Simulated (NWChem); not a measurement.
|  | SMILES | formula | geometry optimised at |
|---|---|---|---|
| A | [SiH2](F)NC | CH6FNSi | PBE0/def2-SVP |
| B | [SiH3]C(Cl)=C | C2H5ClSi | PBE-D3(BJ)/def2-SVP |
| C | O=[CH][GeH2][Cl] | CH3ClGeO | PBE0/def2-SVP |
| D | F[Se]S | HSeSF | PBE0/def2-SVP |

Task: Rank by dipole moment, lowest first, as NWChem gives it at PBE/6-31G*. Flexible species stand in one conformer each, which need not be the lowest.

Result: C (0.50 D), B (1.45 D), D (1.84 D), A (2.13 D)
